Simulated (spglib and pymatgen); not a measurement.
A powder of Y$_{2}$Co$_{7}$ is trigonal.

Simulated powder pattern, Cu Kα, λ = 1.54184 Å (kinematic, ideal powder, no thermal factors, no anomalous dispersion; the 18 strongest lines at most, above 1 %, up to 2θ = 90°):

```
2θ (°)  I/Imax (%)
------  ----------
32.38           22
34.37           21
36.19           33
42.11           30
42.35          9.2
42.84          100
45.19           21
45.73          7.0
46.81           19
47.75          8.2
62.70          6.4
63.93          6.7
65.09          5.7
65.56          7.5
66.10          6.0
67.78          9.0
69.67           22
76.81           21
```

Question: What lattice and cell parameters give these lines?

Answer: Centring R, a = 4.964 Å, b = 4.964 Å, c = 36.116 Å, α = 90.00°, β = 90.00°, γ = 120.00°. Lines: 32.38° (1 0 -1 10), 34.37° (0 1 -1 11), 36.19° (1 1 -2 0), 42.11° (0 2 -2 1), 42.35° (2 0 -2 2), 42.84° (1 1 -2 9), 45.19° (0 0 0 18), 45.73° (0 2 -2 7), 46.81° (2 0 -2 8), 47.75° (0 1 -1 17), 62.70° (2 1 -3 10), 63.93° (1 2 -3 11), 65.09° (3 0 -3 0), 65.56° (0 2 -2 19), 66.10° (1 1 -2 21), 67.78° (2 0 -2 20), 69.67° (0 3 -3 9)+(3 0 -3 9), 76.81° (2 2 -4 0). The structure behind the pattern has space group R-3m, hexagonal axes (No. 166); the lines alone need not fix it.

Structure: Materials Project mp-1188333, relaxed with DFT. Worked out with spglib and pymatgen to 0.01 Å.
